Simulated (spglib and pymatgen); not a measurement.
A powder of Mn2CdO4 is tetragonal.

Simulated powder pattern, Mo Kα, λ = 0.71073 Å (kinematic, ideal powder, no thermal factors, no anomalous dispersion; the 18 strongest lines at most, above 1 %, up to 2θ = 45°):

| 2θ (°) | I/Imax (%) |
|---|---|
| 12.90 | 70 |
| 13.97 | 29 |
| 14.28 | 70 |
| 16.17 | 100 |
| 21.77 | 16 |
| 21.97 | 29 |
| 23.71 | 24 |
| 24.50 | 11 |
| 25.67 | 36 |
| 25.96 | 53 |
| 28.15 | 20 |
| 29.75 | 8.4 |
| 31.70 | 14 |
| 33.37 | 8.6 |
| 33.68 | 9.1 |
| 36.00 | 10 |
| 37.66 | 10 |
| 41.42 | 8.9 |

**Question.** What lattice and cell parameters give these lines?

**Answer.** Centring I, a = 5.845 Å, b = 5.845 Å, c = 9.838 Å, α = 90.00°, β = 90.00°, γ = 90.00°. Lines: 12.90° (112), 13.97° (200), 14.28° (103), 16.17° (211), 21.77° (204), 21.97° (105), 23.71° (312), 24.50° (303), 25.67° (321), 25.96° (224), 28.15° (400), 29.75° (305), 31.70° (413), 33.37° (217), 33.68° (316), 36.00° (415), 37.66° (433)+(503), 41.42° (435)+(505). The structure behind the pattern has space group I4₁/amd, origin choice 1 (No. 141); the lines alone need not fix it.

The structure is the DFT-relaxed one (GGA, GGA+U or r2SCAN) of Materials Project entry mp-18720. Analysis: spglib and pymatgen, 0.01 Å.
